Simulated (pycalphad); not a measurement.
Effect of Cu content in Ni-Cu

Computed with pycalphad from the COST 507 light-alloy database (1999), at 1 atm. The database dates from 1999; later assessments differ in places, in temperatures and in the compounds included. Phase fractions are per mole of atoms. Kinetics are ignored, which matters at the lower temperatures.

| alloy | liquidus (K) | first solid | solidus (K) | phases at 950 K |
|---|---|---|---|---|
| Ni-0.249Cu (wt.%) | 1728 | FCC_A1 | 1727 | FCC_A1 1.00 |
| Ni-0.7466Cu (wt.%) | 1726 | FCC_A1 | 1726 | FCC_A1 1.00 |
| Ni-0.9953Cu (wt.%) | 1725 | FCC_A1 | 1725 | FCC_A1 1.00 |
| Ni-1.492Cu (wt.%) | 1724 | FCC_A1 | 1723 | FCC_A1 1.00 |
| Ni-2.981Cu (wt.%) | 1720 | FCC_A1 | 1718 | FCC_A1 1.00 |
| Ni-3.972Cu (wt.%) | 1717 | FCC_A1 | 1714 | FCC_A1 1.00 |

FCC_A1 is fcc.
